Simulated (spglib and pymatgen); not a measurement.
```cif
data_Sn4Ti12
_chemical_formula_sum 'Ti12 Sn4'
_space_group_name_H-M_alt 'Cmcm'
_space_group_IT_number 63
_space_group_name_Hall '-C 2c 2'
_cell_length_a 5.73276
_cell_length_b 10.49710
_cell_length_c 4.74144
_cell_angle_alpha 90.000
_cell_angle_beta 90.000
_cell_angle_gamma 90.000
loop_
_space_group_symop_operation_xyz
  'x, y, z'
  '-x, -y, -z'
  '-x, -y, z+1/2'
  'x, y, -z+1/2'
  'x, -y, -z'
  '-x, y, z'
  '-x, y, -z+1/2'
  'x, -y, z+1/2'
  'x+1/2, y+1/2, z'
  '-x+1/2, -y+1/2, -z'
  '-x+1/2, -y+1/2, z+1/2'
  'x+1/2, y+1/2, -z+1/2'
  'x+1/2, -y+1/2, -z'
  '-x+1/2, y+1/2, z'
  '-x+1/2, y+1/2, -z+1/2'
  'x+1/2, -y+1/2, z+1/2'
loop_
_atom_site_label
_atom_site_type_symbol
_atom_site_symmetry_multiplicity
_atom_site_Wyckoff_symbol
_atom_site_fract_x
_atom_site_fract_y
_atom_site_fract_z
_atom_site_occupancy
Ti1 Ti 4 c 0.00000 0.17907 0.25000 1
Ti2 Ti 8 g 0.25880 0.42679 0.25000 1
Sn1 Sn 4 c 0.00000 0.66730 0.25000 1
```

Problem. Which lines does a powder of this crystal give with Mo Kα radiation (λ = 0.71073 Å)?

Solution. Simulated powder pattern, Mo Kα, λ = 0.71073 Å (kinematic, ideal powder, no thermal factors, no anomalous dispersion; the 30 strongest lines at most, above 1 %, up to 2θ = 45°):

```tsv
2θ (°)	I/Imax (%)	hkl
7.76	4.4	(020)
8.10	8.9	(110)
11.59	14	(021)
11.82	26	(111)
13.67	13	(130)
14.24	5.5	(200)
15.57	7.4	(040)
16.24	33	(220)
17.24	44	(002)
17.81	70	(041)
18.40	100	(221)
22.07	7.5	(132)
22.52	6.2	(151)
22.88	4.5	(241)
23.31	4.8	(042)
23.77	22	(222)
27.53	20	(260)
28.71	9.3	(400)
30.42	3.7	(351)
30.43	13	(043)
30.80	20	(223)
32.64	5.3	(081)
32.67	22	(262)
33.69	11	(402)
33.99	18	(441)
34.89	4.9	(004)
36.06	4.3	(082)
38.71	4.2	(224)
42.33	8.2	(443)
43.21	7.9	(2 10 1)
```

Coordinates from mp-1079460 of the Materials Project (computed, not measured). Worked out with spglib and pymatgen to 0.01 Å.
